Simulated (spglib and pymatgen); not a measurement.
Total pair distribution g(r) of the ideal crystal, all pairs weighted alike, broadened by a Gaussian of σ = 0.08 Å:

(r (Å), g(r)): (2.1, 0.00); (2.2, 0.01); (2.3, 0.29); (2.4, 1.83); (2.5, 2.42); (2.6, 0.67); (2.7, 0.08); (2.8, 0.59); (2.9, 2.32); (3.0, 2.89); (3.1, 1.67); (3.2, 1.93); (3.3, 2.52); (3.4, 1.44); (3.5, 0.25); (3.6, 0.01); (3.7, 0.00); (3.8, 0.04); (3.9, 0.26); (4.0, 0.54); (4.1, 1.79); (4.2, 3.06); (4.3, 1.61); (4.4, 0.89); (4.5, 0.89); (4.6, 0.37); (4.7, 0.11); (4.8, 0.48); (4.9, 0.64); (5.0, 0.46); (5.1, 1.14); (5.2, 1.66); (5.3, 1.88); (5.4, 1.19); (5.5, 0.23); (5.6, 0.11); (5.7, 0.71); (5.8, 1.42); (5.9, 1.41); (6.0, 1.21)

Task: Which structure gives this pair distribution?
A) TbZnSn, P6₃/mmc (No. 194), a = b = 4.4609 Å, c = 16.1288 Å, α = β = 90.00°, γ = 120.00°
B) TbZnGe, P6₃/mmc (No. 194), a = b = 4.1945 Å, c = 15.8639 Å, α = β = 90.00°, γ = 120.00°
C) Ba(ZnGe)2, I4/mmm (No. 139), a = b = 4.5474 Å, c = 10.5055 Å, α = β = γ = 90.00°
D) ZnGeP2, I-42d (No. 122), a = b = 5.4425 Å, c = 10.7295 Å, α = β = γ = 90.00°

Result: B, TbZnGe, P6₃/mmc (No. 194), a = b = 4.1945 Å, c = 15.8639 Å, α = β = 90.00°, γ = 120.00°

Other candidates: TbZnSn, DFT-relaxed, Materials Project mp-13163; ZnGeP2, DFT-relaxed, Materials Project mp-4524; Ba(ZnGe)2, DFT-relaxed, Materials Project mp-1206924.

The structure is the DFT-relaxed one (GGA, GGA+U or r2SCAN) of Materials Project entry mp-1208296. Analysis: spglib and pymatgen, 0.01 Å.
